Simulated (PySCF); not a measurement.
Gas-phase reaction: Si₂H₅ + SiF₃ ⇌ SiHF + 2 SiH₂F

Energies from PySCF (xtb for GFN2), thermal terms from the rigid-rotor harmonic-oscillator model, ideal gas at 1 bar. † marks an energy on the PBE0/def2-TZVP geometry and frequencies; other levels use their own. MP2 and CCSD(T) freeze the core. Open shells (unrestricted): Si₂H₅ (multiplicity 2), SiF₃ (multiplicity 2), SiH₂F (multiplicity 2); the rest are closed-shell singlets. GFN2 has no spin-polarisation term. Si₂H₅, SiHF, SiH₂F: computed as isolated molecules; such fragments, hydroxides, amides, oligomers or adducts are transient or little studied in the gas. MP2 isn't extrapolated to the basis-set limit; its ΔH°(298 K) is 251.1 kJ in def2-SVP and 259.6 kJ in def2-TZVPP. CCSD(T) isn't extrapolated to the basis-set limit; its ΔH°(298 K) is 234.8 kJ in def2-SVP and 249.0 kJ in def2-TZVPP. The harmonic model lacks anharmonicity and excited electronic states, which grow with temperature; levels with a mode under 35 cm⁻¹ are left out. Internal rotation in Si₂H₅ is treated as a harmonic vibration of one conformer, which makes the entropy rough.

| level | ΔE electronic, kJ | ΔH°(298 K), kJ | ΔS°(298 K), J/K | ΔG°(1200 K), kJ |
|---|---|---|---|---|
| BLYP/def2-TZVP† | 220 | 211 | 164 | 25 |
| CCSD(T)/def2-TZVPP† | 258 | 249 | 164 | 63 |
| GFN2-xTB | 102 | 96 | 159 | -86 |
| MP2/def2-TZVPP† | 269 | 260 | 164 | 73 |
| PBE/def2-TZVP† | 260 | 252 | 164 | 65 |
| PBE0/def2-QZVP† | 271 | 262 | 164 | 76 |
| PBE0/def2-SVP† | 271 | 263 | 164 | 76 |
| LDA/def2-TZVP† | 297 | 288 | 164 | 102 |
| ωB97X-V/def2-TZVP† | 265 | 256 | 164 | 69 |
ΔH° is lowest at GFN2-xTB and highest at LDA/def2-TZVP†. No reference value is set beside these.
